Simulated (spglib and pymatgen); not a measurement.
```yaml
crystal:
  lattice:
    - [6.48393, -1.48612, 0.00000]
    - [6.48393, 1.48612, 0.00000]
    - [-1.37364, 0.00000, 5.78831]
  atoms:
    - { symbol: Li, position: [0.00000, 0.00000, 0.00000] }
    - { symbol: Li, position: [0.33285, 0.33285, 0.66654] }
    - { symbol: Li, position: [0.66715, 0.66715, 0.33346] }
    - { symbol: Cr, position: [0.33305, 0.33305, 0.16622] }
    - { symbol: Cr, position: [0.66695, 0.66695, 0.83378] }
    - { symbol: Fe, position: [0.00000, 0.00000, 0.50000] }
    - { symbol: O, position: [0.83783, 0.83783, 0.40187] }
    - { symbol: O, position: [0.16217, 0.16217, 0.59813] }
    - { symbol: O, position: [0.17277, 0.17277, 0.06878] }
    - { symbol: O, position: [0.82723, 0.82723, 0.93122] }
    - { symbol: O, position: [0.50529, 0.50529, 0.73940] }
    - { symbol: O, position: [0.49471, 0.49471, 0.26060] }
```

Q: Compute the reciprocal basis b1, b2, b3 (a_i·b_j = 2π δ_ij).

A: rows in 1/Å:
```
 0.4845  -2.1140   0.1150
 0.4845   2.1140   0.1150
 0.0000   0.0000   1.0855
```

Zone volume 2.224 Å⁻³.

Q: How many irreducible k-points remain of a Γ-centred 12×12×6 mesh, with time reversal?

A: 242 of 864.

The structure is the DFT-relaxed one (GGA, GGA+U or r2SCAN) of Materials Project entry mp-755051. By spglib and pymatgen, symprec 0.01 Å.
